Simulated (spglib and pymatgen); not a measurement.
# Na$_{3}$TiF$_{8}$: a form to analyse

Na3TiF8: orthorhombic, a = 7.1158 Å, b = 13.6704 Å, c = 6.4851 Å, α = 90.00°, β = 90.00°, γ = 90.00°.

### Question
Compute d for (-2 3 -1) and (2 -1 3) and their interplanar angle.

### Answer
d(-2 3 -1) = 2.574 Å, d(2 -1 3) = 1.831 Å, angle between normals 141.6°; both lie in the zone [2 1 -1].

### Question
Give the spacings of the planes (131) and (2 -1 0) and the angle between them.

### Answer
d(131) = 3.303 Å, d(2 -1 0) = 3.443 Å, angle between normals 74.5°; both lie in the zone [1 2 -7].

### Question
Give the spacings of the planes (-2 3 3) and (231) and the angle between them.

### Answer
d(-2 3 3) = 1.712 Å, d(231) = 2.574 Å, angle between normals 79.7°; both lie in the zone [-3 4 -6].

The structure is the DFT-relaxed one (GGA, GGA+U or r2SCAN) of Materials Project entry mp-732175. (spglib and pymatgen; tolerance 0.01 Å.)
